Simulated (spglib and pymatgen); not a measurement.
## K3LuCl6 in Fm-3m

Space group Fm-3m (No. 225); a = b = c = 10.9616 Å, α = β = γ = 90.00°

```json
[
 {"atom": "K", "site": "8c", "symmetry": "-43m", "x": "0.2500", "y": "0.2500", "z": "0.2500"},
 {"atom": "K", "site": "4b", "symmetry": "m-3m", "x": "0.5000", "y": "0.5000", "z": "0.5000"},
 {"atom": "Lu", "site": "4a", "symmetry": "m-3m", "x": "0.0000", "y": "0.0000", "z": "0.0000"},
 {"atom": "Cl", "site": "24e", "symmetry": "4m.m", "x": "0.0000", "y": "0.0000", "z": "0.2331"}
]
```

Problem. List all atoms of the conventional cell.

Solution. 40 atoms, in fractional coordinates:

| atom | x | y | z |
|---|---|---|---|
| K | 0.2500 | 0.2500 | 0.2500 |
| K | 0.2500 | 0.2500 | 0.7500 |
| K | 0.2500 | 0.7500 | 0.2500 |
| K | 0.2500 | 0.7500 | 0.7500 |
| K | 0.7500 | 0.2500 | 0.2500 |
| K | 0.7500 | 0.2500 | 0.7500 |
| K | 0.7500 | 0.7500 | 0.2500 |
| K | 0.7500 | 0.7500 | 0.7500 |
| K | 0.0000 | 0.0000 | 0.5000 |
| K | 0.0000 | 0.5000 | 0.0000 |
| K | 0.5000 | 0.0000 | 0.0000 |
| K | 0.5000 | 0.5000 | 0.5000 |
| Lu | 0.0000 | 0.0000 | 0.0000 |
| Lu | 0.0000 | 0.5000 | 0.5000 |
| Lu | 0.5000 | 0.0000 | 0.5000 |
| Lu | 0.5000 | 0.5000 | 0.0000 |
| Cl | 0.0000 | 0.0000 | 0.2331 |
| Cl | 0.0000 | 0.0000 | 0.7669 |
| Cl | 0.0000 | 0.2331 | 0.0000 |
| Cl | 0.0000 | 0.2669 | 0.5000 |
| Cl | 0.0000 | 0.5000 | 0.2669 |
| Cl | 0.0000 | 0.5000 | 0.7331 |
| Cl | 0.0000 | 0.7331 | 0.5000 |
| Cl | 0.0000 | 0.7669 | 0.0000 |
| Cl | 0.2331 | 0.0000 | 0.0000 |
| Cl | 0.2331 | 0.5000 | 0.5000 |
| Cl | 0.2669 | 0.0000 | 0.5000 |
| Cl | 0.2669 | 0.5000 | 0.0000 |
| Cl | 0.5000 | 0.0000 | 0.2669 |
| Cl | 0.5000 | 0.0000 | 0.7331 |
| Cl | 0.5000 | 0.2331 | 0.5000 |
| Cl | 0.5000 | 0.2669 | 0.0000 |
| Cl | 0.5000 | 0.5000 | 0.2331 |
| Cl | 0.5000 | 0.5000 | 0.7669 |
| Cl | 0.5000 | 0.7331 | 0.0000 |
| Cl | 0.5000 | 0.7669 | 0.5000 |
| Cl | 0.7331 | 0.0000 | 0.5000 |
| Cl | 0.7331 | 0.5000 | 0.0000 |
| Cl | 0.7669 | 0.0000 | 0.0000 |
| Cl | 0.7669 | 0.5000 | 0.5000 |

Structure: Materials Project mp-1111421, relaxed with DFT. Analysis: spglib and pymatgen, 0.01 Å.
